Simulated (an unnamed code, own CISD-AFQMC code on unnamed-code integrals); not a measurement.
Members of the series B-XY, Y = H; each row names its spin state. Gas-phase values, no solvent. One relaxed conformer stands for each flexible species; it need not be the lowest. Strings in code marks are SMILES.

Quantity: adiabatic spin-state energy, in kJ/mol. The DFT solution of `[BH-]F`, `[BH2-]` and `[BH-]Cl` is unstable or spin-contaminated; the geometry comes from it. HF references are unrestricted for open shells and restricted for singlets. The restricted reference of `[BH2-]`, `[BH-]F`, `[BH-]Cl` and `[BH-]S` is unstable towards unrestricted orbitals. AFQMC values (own CISD-AFQMC code on the unnamed code integrals) carry a statistical error of up to ±1.19 kJ/mol (one standard error) and the bias of the phaseless constraint.

Level 1: composite: frozen-core CCSD(T) with HF/aug-cc-pVQZ and the correlation energy extrapolated as X^-3 from aug-cc-pVTZ and aug-cc-pVQZ, plus phaseless AFQMC minus CCSD(T) in aug-cc-pVDZ // PBE0-D3(BJ)/def2-TZVPD (unnamed code)
Level 2: frozen-core CCSD(T)/aug-cc-pVQZ // PBE0-D3(BJ)/def2-TZVPD (unnamed code)
Level 3: frozen-core CCSD(T)/aug-cc-pVTZ // PBE0-D3(BJ)/def2-TZVPD (unnamed code)
Level 4: BLYP/aug-cc-pVTZ // PBE0-D3(BJ)/def2-TZVPD (unnamed code)

```json
[
 {"species": "`[BH-]S`: multiplicity 3 minus multiplicity 1", "level 2": "64.4", "level 3": "63.7", "level 4": "70.5"},
 {"species": "`[BH-]F`: multiplicity 3 minus multiplicity 1", "level 2": "64.8", "level 3": "64.3", "level 4": "48.1"},
 {"species": "`[BH2-]`: multiplicity 3 minus multiplicity 1", "level 2": "-1.84", "level 3": "-2.33", "level 4": "-6.59"},
 {"species": "`[BH-]Cl`: multiplicity 3 minus multiplicity 1", "level 2": "50.2", "level 3": "50.0", "level 4": "42.3"}
]
```

Question: What does level 1 give for each?

Answer: 
- `[BH-]S`: multiplicity 3 minus multiplicity 1: 63.0
- `[BH-]F`: multiplicity 3 minus multiplicity 1: 66.5
- `[BH2-]`: multiplicity 3 minus multiplicity 1: -0.92
- `[BH-]Cl`: multiplicity 3 minus multiplicity 1: 52.3
